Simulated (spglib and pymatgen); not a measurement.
Simulated powder pattern, Cu Kα1, λ = 1.54056 Å (kinematic, ideal powder, no thermal factors, no anomalous dispersion; the 14 strongest lines at most, above 1 %, up to 2θ = 90°):

```csv
2θ (°),I/Imax (%)
13.36,76
14.48,39
16.48,26
20.32,62
20.76,70
21.54,56
22.66,100
22.72,41
23.03,25
26.97,61
28.45,45
28.72,23
32.67,37
32.75,60
```

To which candidate does the pattern belong?
A) SmH4I3O11, P-1 (No. 2), a = 7.2522 Å, b = 7.5731 Å, c = 10.7823 Å, α = 94.82°, β = 105.03°, γ = 109.13°
B) CdP2H6O7, P-1 (No. 2), a = 6.8295 Å, b = 7.6752 Å, c = 8.0521 Å, α = 113.61°, β = 110.10°, γ = 95.21°
C) KPH2O4, P2₁/c (No. 14), a = 6.2009 Å, b = 4.5595 Å, c = 14.4859 Å, α = γ = 90.00°, β = 92.03°
D) SmP4HO12, P-1 (No. 2), a = 7.1362 Å, b = 8.5823 Å, c = 8.8592 Å, α = 99.11°, β = 112.21°, γ = 106.66°

D, SmP4HO12, P-1 (No. 2), a = 7.1362 Å, b = 8.5823 Å, c = 8.8592 Å, α = 99.11°, β = 112.21°, γ = 106.66°

Other candidates: CdP2H6O7, DFT-relaxed, Materials Project mp-24407; SmH4I3O11, DFT-relaxed, Materials Project mp-1204794; KPH2O4, DFT-relaxed, Materials Project mp-24262.

Structure: Materials Project mp-542237, relaxed with DFT. (spglib and pymatgen; tolerance 0.01 Å.)
